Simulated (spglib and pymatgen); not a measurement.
Space group Immm (No. 71); a = 4.0799 Å, b = 5.2901 Å, c = 8.1729 Å, α = β = γ = 90.00°

```csv
atom,site,symmetry,x,y,z
Er,4i,mm2,0.0000,0.0000,0.2942
Ga,2b,mmm,0.5000,0.0000,0.0000
Co,4g,m2m,0.0000,0.2853,0.0000
```

### Question
List all atoms of the conventional cell.

### Answer
10 atoms, in fractional coordinates:

```csv
atom,x,y,z
Er,0.0000,0.0000,0.2942
Er,0.0000,0.0000,0.7058
Er,0.5000,0.5000,0.2058
Er,0.5000,0.5000,0.7942
Ga,0.0000,0.5000,0.5000
Ga,0.5000,0.0000,0.0000
Co,0.0000,0.2853,0.0000
Co,0.0000,0.7147,0.0000
Co,0.5000,0.2147,0.5000
Co,0.5000,0.7853,0.5000
```

Structure: Materials Project mp-1207017, relaxed with DFT. Worked out with spglib and pymatgen to 0.01 Å.
